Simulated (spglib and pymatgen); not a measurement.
Space group P-3 (No. 147); a = b = 5.700 Å, c = 8.340 Å, α = β = 90.00°, γ = 120.00°

```json
[
 {"atom": "Cs", "site": "1b", "symmetry": "-3..", "x": "0.0000", "y": "0.0000", "z": "0.5000"},
 {"atom": "Fe", "site": "1a", "symmetry": "-3..", "x": "0.0000", "y": "0.0000", "z": "0.0000"},
 {"atom": "Mo", "site": "2d", "symmetry": "3..", "x": "0.3333", "y": "0.6667", "z": "0.2072"},
 {"atom": "O", "site": "2d", "symmetry": "3..", "x": "0.3333", "y": "0.6667", "z": "0.4173"},
 {"atom": "O", "site": "6g", "symmetry": "1", "x": "0.1015", "y": "0.3237", "z": "0.1427"}
]
```

Problem. Which lines does a powder of this crystal give with neutron radiation (λ = 1.5401 Å)?

Solution. Simulated powder pattern, neutron, λ = 1.5401 Å (kinematic, ideal powder, no thermal factors, coherent scattering alone; the 30 strongest lines at most, above 1 %, up to 2θ = 90°):

| 2θ (°) | d (Å) | I/Imax (%) | hkl |
|---|---|---|---|
| 10.60 | 8.340 | 38 | (0001) |
| 20.89 | 4.248 | 100 | (0 1 -1 1)+(1 0 -1 1) |
| 27.98 | 3.185 | 27 | (0 1 -1 2)+(1 0 -1 2) |
| 31.35 | 2.850 | 26 | (1 1 -2 0) |
| 32.16 | 2.780 | 16 | (0003) |
| 33.18 | 2.697 | 18 | (1 1 -2 1)+(2 -1 -1 1) |
| 38.21 | 2.353 | 21 | (2 -1 -1 2)+(1 1 -2 2) |
| 42.51 | 2.124 | 48 | (0 2 -2 2)+(2 0 -2 2) |
| 47.27 | 1.921 | 20 | (1 0 -1 4)+(0 1 -1 4) |
| 49.32 | 1.846 | 18 | (0 2 -2 3)+(2 0 -2 3) |
| 50.04 | 1.821 | 41 | (1 2 -3 1)+(3 -2 -1 1) |
| 53.77 | 1.703 | 23 | (3 -2 -1 2)+(3 -1 -2 2) |
| 54.47 | 1.683 | 22 | (1 1 -2 4)+(2 -1 -1 4) |
| 55.81 | 1.645 | 23 | (3 0 -3 0) |
| 57.83 | 1.593 | 21 | (0 2 -2 4)+(2 0 -2 4) |
| 59.61 | 1.549 | 9.9 | (3 -2 -1 3)+(2 1 -3 3) |
| 64.68 | 1.440 | 25 | (1 1 -2 5)+(2 -1 -1 5) |
| 65.42 | 1.425 | 34 | (2 2 -4 0) |
| 67.26 | 1.390 | 32 | (2 1 -3 4)+(3 -1 -2 4) |
| 67.73 | 1.382 | 20 | (0 2 -2 5)+(2 0 -2 5) |
| 68.45 | 1.369 | 13 | (1 3 -4 0)+(3 1 -4 0) |
| 69.50 | 1.351 | 43 | (4 -1 -3 1)+(4 -3 -1 1) |
| 70.28 | 1.338 | 12 | (0 1 -1 6)+(1 0 -1 6) |
| 72.60 | 1.301 | 18 | (3 1 -4 2)+(1 3 -4 2) |
| 77.65 | 1.228 | 18 | (3 1 -4 3)+(1 3 -4 3) |
| 78.96 | 1.211 | 18 | (2 0 -2 6)+(0 2 -2 6) |
| 82.20 | 1.171 | 11 | (3 0 -3 5)+(0 3 -3 5) |
| 84.58 | 1.144 | 34 | (4 -3 -1 4)+(4 -1 -3 4) |
| 87.39 | 1.115 | 17 | (1 2 -3 6)+(3 -1 -2 6) |
| 89.60 | 1.093 | 13 | (3 2 -5 2)+(5 -2 -3 2) |

The structure is the DFT-relaxed one (GGA, GGA+U or r2SCAN) of Materials Project entry mp-1095445. (spglib and pymatgen; tolerance 0.01 Å.)
